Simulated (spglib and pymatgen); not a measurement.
Space group C2/c (No. 15); a = 5.412 Å, b = 5.413 Å, c = 5.472 Å, α = γ = 90.00°, β = 118.77°

| atom | site | symmetry | x | y | z |
|---|---|---|---|---|---|
| Ti | 4e | 2 | 0.0000 | 0.1341 | 0.7500 |
| O | 8f | 1 | 0.2100 | 0.1212 | 0.1671 |

Problem. Do the factor-group analysis of the Γ-point phonons.

Solution. Point group 2/m, 6 atoms in the primitive cell, 18 modes. Γ = 4Ag + 5Bg + 4Au + 5Bu. Acoustic: Au + 2Bu. IR active: 3Au + 3Bu. Raman active: 4Ag + 5Bg. Silent: none. (Labels as in phonopy's character tables, standard setting.)

The structure is the DFT-relaxed one (GGA, GGA+U or r2SCAN) of Materials Project entry mp-34688. Analysis: spglib and pymatgen, 0.01 Å.
